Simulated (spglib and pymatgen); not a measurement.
**LiMg structure problem**

This cell was written in a non-standard basis with a shifted origin.

```
LiMg
1.0
   -1.72621    -0.78519    -2.74907
   -0.35686    10.37589    -0.71086
    5.07477     7.84990    -5.42868
Li Mg
6 6
Direct
  0.17436   0.46667   0.48394
  0.67436   0.46667   0.98394
  0.59891   0.31577   0.40187
  0.09891   0.31577   0.90187
  0.52346   0.16487   0.81980
  0.02346   0.16487   0.31980
  0.75550   0.62895   0.57086
  0.34891   0.81577   0.65187
  0.44232   0.00259   0.23288
  0.94232   0.00259   0.73288
  0.84891   0.81577   0.15187
  0.25550   0.62895   0.07086
```

What is the symmetry of this crystal? Give space group, standard cell and sites.

Monoclinic, point group 2/m, Pearson symbol mS12; the primitive cell holds 6 atoms. Sites, in one of the equivalent choices of origin:

Space group C2/m (No. 12); a = 10.8095 Å, b = 3.3397 Å, c = 7.1566 Å, α = γ = 90.00°, β = 108.91°

```json
[
 {"atom": "Li", "site": "4i", "symmetry": "m", "x": "0.3425", "y": "0.5000", "z": "0.1509"},
 {"atom": "Li", "site": "2b", "symmetry": "2/m", "x": "0.0000", "y": "0.5000", "z": "0.0000"},
 {"atom": "Mg", "site": "4i", "symmetry": "m", "x": "0.1744", "y": "0.0000", "z": "0.3132"},
 {"atom": "Mg", "site": "2d", "symmetry": "2/m", "x": "0.0000", "y": "0.5000", "z": "0.5000"}
]
```

Coordinates from mp-976262 of the Materials Project (computed, not measured). Analysis: spglib and pymatgen, 0.01 Å.
